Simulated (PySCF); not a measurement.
ClF3Si. Atoms are numbered in the order given.

```xyz
5

F     -1.2946     0.7474     0.8909
Si     0.0000     0.0000     0.3321
F      0.0000    -1.4948     0.8909
F      1.2946     0.7474     0.8909
Cl     0.0000     0.0000    -1.6884
```
Charge 0, spin multiplicity 1.

Geometry optimised at B3LYP-D3(BJ)/def2-SVP.

These are PBE0/pcSseg-1 (PySCF) values and carry that method's errors.

GIAO shieldings, no solvent; atoms alike by connectivity are averaged. δ = σ(ref) − σ: ¹⁹F against CFCl3 (σ = 167.2 ppm); ²⁹Si against TMS (σ = 352.7 ppm); ³⁵Cl against HCl (σ = 945.9 ppm), references at their B3LYP-D3(BJ)/def2-TZVP geometries, non-relativistic (without spin–orbit terms, shifts of atoms bonded to Cl or Br come out too high).

| atoms | nucleus | count | δ (ppm) |
|---|---|---|---|
| F1, F3, F4 | ¹⁹F | 3 | -139.1 |
| Si2 | ²⁹Si | 1 | -68.5 |
| Cl5 | ³⁵Cl | 1 | (withheld) |

Task: What belongs in the gaps? (Estimate from the structure and the level; the computed values follow.)

Result: 
- Cl5, δ (ppm): 27.6
